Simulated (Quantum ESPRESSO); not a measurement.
**MnFeSi2 (B20 Mn2Fe2Si4): parallel and opposed starts**

A self-consistent run ends on one state, which hangs on the start. Several orders of MnFeSi2 (B20 Mn2Fe2Si4) are started in Quantum ESPRESSO and their energies compared.

Calculated with Quantum ESPRESSO 7.5; PBE; plane waves with GBRV 1.5 PBE potentials, no spin-orbit coupling.

### Step 1. Starting point

Symmetry: P2_1, No. 4, monoclinic system. Conventional cell: a = 4.524 Å, b = 4.524 Å, c = 4.524 Å, α = 90.00°, β = 90.00°, γ = 90.00°. Nearest to Fe lie 7 Si at 2.30 to 2.53 Å. Nearest to Mn lie 7 Si at 2.30 to 2.53 Å. Si has 3 Fe at 2.30 to 2.53 Å and 4 Mn at 2.37 to 2.53 Å nearest. Si has 3 Mn at 2.30 to 2.53 Å and 4 Fe at 2.37 to 2.53 Å nearest. B20 cell with ordered substitution, parameters interpolated between the measured ends, not relaxed. Farther neighbours are not listed.

The cell was typed by rule, not taken from a database of measured structures.

### Step 2. Run 1 (ferro ++++)

The signs are those of the starting moments on the seeded atoms, the atoms that are given a moment.

pw.in

```
&CONTROL
  calculation = 'scf'
  prefix = 'pwscf'
  outdir = './tmp'
  pseudo_dir = './pseudo'
  disk_io = 'nowf'
/
&SYSTEM
  ibrav = 0
  celldm(1) = 8
  nat = 8
  ntyp = 3
  ecutwfc = 40
  ecutrho = 280
  nbnd = 55
  occupations = 'smearing'
  smearing = 'fd'
  degauss = 0.00367493
  nspin = 2
  starting_magnetization(1) = 0.0938
  starting_magnetization(2) = 0.1333
  starting_magnetization(3) = 0
/
&ELECTRONS
  conv_thr = 1.6d-08
  electron_maxstep = 150
  mixing_beta = 0.3
/
ATOMIC_SPECIES
Fe     55.8450 fe_pbe_v1.5.uspp.F.UPF
Mn     54.9380 mn_pbe_v1.5.uspp.F.UPF
Si     28.0850 si_pbe_v1.uspp.F.UPF
CELL_PARAMETERS alat
   1.0687582313587    0.0000000000000    0.0000000000000
   0.0000000000000    1.0687582313587    0.0000000000000
   0.0000000000000    0.0000000000000    1.0687582313587
ATOMIC_POSITIONS crystal
Fe      0.1367500000    0.1367500000    0.1367500000
Fe      0.3632500000    0.8632500000    0.6367500000
Mn      0.8632500000    0.6367500000    0.3632500000
Mn      0.6367500000    0.3632500000    0.8632500000
Si      0.8438000000    0.8438000000    0.8438000000
Si      0.6562000000    0.1562000000    0.3438000000
Si      0.1562000000    0.3438000000    0.6562000000
Si      0.3438000000    0.6562000000    0.1562000000
K_POINTS automatic
10 10 10 0 0 0
```

Started as:

```sh
$ OMP_NUM_THREADS=1 mpirun -n 4 pw.x -nk 4 -in pw.in > pw.out
```

The log of the run:

```text
Program PWSCF v.7.5 starts

     Message from routine setup:
     using ibrav=0 with symmetry is DISCOURAGED, use correct ibrav instead

     K-points division:     npool     =       4
     Subspace diagonalization in iterative solution of the eigenvalue problem:

     G-vector sticks info
     --------------------
     sticks:   dense  smooth     PW     G-vecs:    dense   smooth      PW
     Sum        1617     941    285                49509    21367    3575

     Using Slab Decomposition

     bravais-lattice index     =            0
     lattice parameter (alat)  =       8.0000  a.u.
     unit-cell volume          =     625.0408 (a.u.)^3
     number of atoms/cell      =            8
     number of atomic types    =            3
     number of electrons       =        78.00
     number of Kohn-Sham states=           55
     kinetic-energy cutoff     =      40.0000  Ry
     charge density cutoff     =     280.0000  Ry
     scf convergence threshold =      1.6E-08
     mixing beta               =       0.3000
     number of iterations used =            8  plain     mixing
     Exchange-correlation= SLA  PW   PBE  PBE
                           (   1   4   3   4   0   0   0)

     celldm(1)=   8.000000  celldm(2)=   0.000000  celldm(3)=   0.000000
     celldm(4)=   0.000000  celldm(5)=   0.000000  celldm(6)=   0.000000

     crystal axes: (cart. coord. in units of alat)
               a(1) = (   1.068758   0.000000   0.000000 )
               a(2) = (   0.000000   1.068758   0.000000 )
               a(3) = (   0.000000   0.000000   1.068758 )

     reciprocal axes: (cart. coord. in units 2 pi/alat)
               b(1) = (  0.935665  0.000000  0.000000 )
               b(2) = (  0.000000  0.935665  0.000000 )
               b(3) = (  0.000000  0.000000  0.935665 )

     PseudoPot. # 1 for Fe read from file:
     fe_pbe_v1.5.uspp.F.UPF
     Pseudo is Ultrasoft + core correction, Zval = 16.0
     Generated by new atomic code, or converted to UPF format
     Using radial grid of  861 points,  6 beta functions with:
                l(1) =   0
                l(2) =   0
                l(3) =   1
                l(4) =   1
                l(5) =   2
                l(6) =   2
     Q(r) pseudized with  8 coefficients,  rinner =    1.000   1.000   1.000
                                                       1.000   1.000

     PseudoPot. # 2 for Mn read from file:
     mn_pbe_v1.5.uspp.F.UPF
     Pseudo is Ultrasoft + core correction, Zval = 15.0
     Generated by new atomic code, or converted to UPF format
     Using radial grid of  859 points,  6 beta functions with:
                l(1) =   0
                l(2) =   0
                l(3) =   1
                l(4) =   1
                l(5) =   2
                l(6) =   2
     Q(r) pseudized with  8 coefficients,  rinner =    0.950   0.950   0.950
                                                       0.950   0.950

     PseudoPot. # 3 for Si read from file:
     si_pbe_v1.uspp.F.UPF
     Pseudo is Ultrasoft + core correction, Zval =  4.0
     Generated by new atomic code, or converted to UPF format
     Using radial grid of  899 points,  6 beta functions with:
                l(1) =   0
                l(2) =   0
                l(3) =   1
                l(4) =   1
                l(5) =   2
                l(6) =   2
     Q(r) pseudized with  8 coefficients,  rinner =    0.900   0.900   0.900
                                                       0.900   0.900

     atomic species   valence    mass     pseudopotential
     Fe               16.00    55.84500     Fe( 1.00)
     Mn               15.00    54.93800     Mn( 1.00)
     Si                4.00    28.08500     Si( 1.00)

     Starting magnetic structure
     atomic species   magnetization
     Fe              0.094
     Mn              0.133
     Si              0.000

      2 Sym. Ops. (no inversion) found ( 1 have fractional translation)

   Cartesian axes

     site n.     atom                  positions (alat units)
         1        Fe     tau(   1) = (   0.1461527   0.1461527   0.1461527  )
         2        Fe     tau(   2) = (   0.3882264   0.9226055   0.6805318  )
         3        Mn     tau(   3) = (   0.9226055   0.6805318   0.3882264  )
         4        Mn     tau(   4) = (   0.6805318   0.3882264   0.9226055  )
         5        Si     tau(   5) = (   0.9018182   0.9018182   0.9018182  )
         6        Si     tau(   6) = (   0.7013192   0.1669400   0.3674391  )
         7        Si     tau(   7) = (   0.1669400   0.3674391   0.7013192  )
         8        Si     tau(   8) = (   0.3674391   0.7013192   0.1669400  )

     number of k points=   312  Fermi-Dirac smearing, width (Ry)=  0.0037

     Number of k-points >= 100: set verbosity='high' to print them.

     Dense  grid:    49509 G-vectors     FFT dimensions: (  48,  45,  48)

     Smooth grid:    21367 G-vectors     FFT dimensions: (  36,  36,  36)

     Check: negative core charge=   -0.000037
     Generating pointlists ...
     new r_m :   0.2237 (alat units)  1.7896 (a.u.) for type    1
     new r_m :   0.2237 (alat units)  1.7896 (a.u.) for type    2
     new r_m :   0.2237 (alat units)  1.7896 (a.u.) for type    3

     Initial potential from superposition of free atoms

     starting charge      74.9971, renormalised to      78.0000
     Starting wfcs are   68 randomized atomic wfcs

     Self-consistent Calculation

     iteration #  1     ecut=    40.00 Ry     beta= 0.30
     Davidson diagonalization with overlap
     ethr =  1.00E-02,  avg # of iterations =  4.2

     total energy              =    -953.46938096 Ry
     estimated scf accuracy    <      22.51784280 Ry

     total magnetization       =     1.83 Bohr mag/cell
     absolute magnetization    =     2.24 Bohr mag/cell

     iteration #  2     ecut=    40.00 Ry     beta= 0.30
     Davidson diagonalization with overlap
     ethr =  1.00E-02,  avg # of iterations =  3.1

     total energy              =    -956.94627724 Ry
     estimated scf accuracy    <      99.93610312 Ry

     total magnetization       =     0.63 Bohr mag/cell
     absolute magnetization    =     0.64 Bohr mag/cell

     iteration #  3     ecut=    40.00 Ry     beta= 0.30
     Davidson diagonalization with overlap
     ethr =  1.00E-02,  avg # of iterations =  2.8

     total energy              =    -961.57286840 Ry
     estimated scf accuracy    <       1.83766696 Ry

     total magnetization       =     3.68 Bohr mag/cell
     absolute magnetization    =     4.42 Bohr mag/cell

     [... further iterations left out ...]

     iteration # 46     ecut=    40.00 Ry     beta= 0.30
     Davidson diagonalization with overlap
     ethr =  1.07E-09,  avg # of iterations =  3.3

     total energy              =    -961.76780769 Ry
     estimated scf accuracy    <       0.00000251 Ry

     total magnetization       =     2.00 Bohr mag/cell
     absolute magnetization    =     2.41 Bohr mag/cell

     iteration # 47     ecut=    40.00 Ry     beta= 0.30
     Davidson diagonalization with overlap
     ethr =  1.07E-09,  avg # of iterations =  2.6

     total energy              =    -961.76780938 Ry
     estimated scf accuracy    <       0.00000024 Ry

     total magnetization       =     2.01 Bohr mag/cell
     absolute magnetization    =     2.43 Bohr mag/cell

     iteration # 48     ecut=    40.00 Ry     beta= 0.30
     Davidson diagonalization with overlap
     ethr =  3.07E-10,  avg # of iterations =  2.1

     total energy              =    -961.76780952 Ry
     estimated scf accuracy    <       0.00000004 Ry

     total magnetization       =     2.01 Bohr mag/cell
     absolute magnetization    =     2.43 Bohr mag/cell

     iteration # 49     ecut=    40.00 Ry     beta= 0.30
     Davidson diagonalization with overlap
     ethr =  5.27E-11,  avg # of iterations =  2.6

     Magnetic moment per site  (integrated on atomic sphere of radius R)
     atom   1 (R=0.224)  charge= 14.1307  magn=  0.2731
     atom   2 (R=0.224)  charge= 14.1307  magn=  0.2731
     atom   3 (R=0.224)  charge= 12.9925  magn=  0.7669
     atom   4 (R=0.224)  charge= 12.9925  magn=  0.7669
     atom   5 (R=0.224)  charge=  1.7337  magn= -0.0244
     atom   6 (R=0.224)  charge=  1.7337  magn= -0.0244
     atom   7 (R=0.224)  charge=  1.7294  magn= -0.0232
     atom   8 (R=0.224)  charge=  1.7294  magn= -0.0232

     End of self-consistent calculation

     Number of k-points >= 100: set verbosity='high' to print the bands.

     the Fermi energy is    15.7554 ev

!    total energy              =    -961.76780974 Ry
     estimated scf accuracy    <       0.00000001 Ry
     smearing contrib. (-TS)   =      -0.00340502 Ry
     internal energy E=F+TS    =    -961.76440472 Ry

     The total energy is F=E-TS. E is the sum of the following terms:
     one-electron contribution =    -537.06565422 Ry
     hartree contribution      =     311.99036493 Ry
     xc contribution           =    -129.36963181 Ry
     ewald contribution        =    -607.31948362 Ry

     total magnetization       =     2.01 Bohr mag/cell
     absolute magnetization    =     2.43 Bohr mag/cell

     convergence has been achieved in  49 iterations

=------------------------------------------------------------------------------=
   JOB DONE.
=------------------------------------------------------------------------------=
```

It took 43 min on 4 MPI ranks of Intel Xeon at 2.70GHz, shared host; peak memory 1.9 GiB.

Spin moment in the atom's sphere by atom:

| atom | spin moment in the atom's sphere (μB) |
| --- | --- |
| Fe1 | 0.273 |
| Fe2 | 0.273 |
| Mn3 | 0.767 |
| Mn4 | 0.767 |
| Si5 | -0.024 |
| Si6 | -0.024 |
| Si7 | -0.023 |
| Si8 | -0.023 |

Numbers from this step:

| Item | Value |
| --- | --- |
| smearing term TS | 0.04633 eV |
| magnetization | 2.006 μB |
| absolute magnetization | 2.427 μB |
| final state | ferromagnetic |

(Continued in part 2 of 2.)

[Logs and program files are shortened in this print: banners, set-up blocks, solver, clock and traceback lines can be left out without a mark of their own.]

[Logs are printed without paths, hosts, clocks, repeated set-up lines and the standing remarks that a program may print on its own settings, such as how far it seeks lower states.]

[Hosts, paths, dates, database ids (printed as entryN), source tags and the programs' standing remarks are cut or masked in the printed files.]

[Where a cell is said to come from a database of computed structures, the database is the Materials Project.]
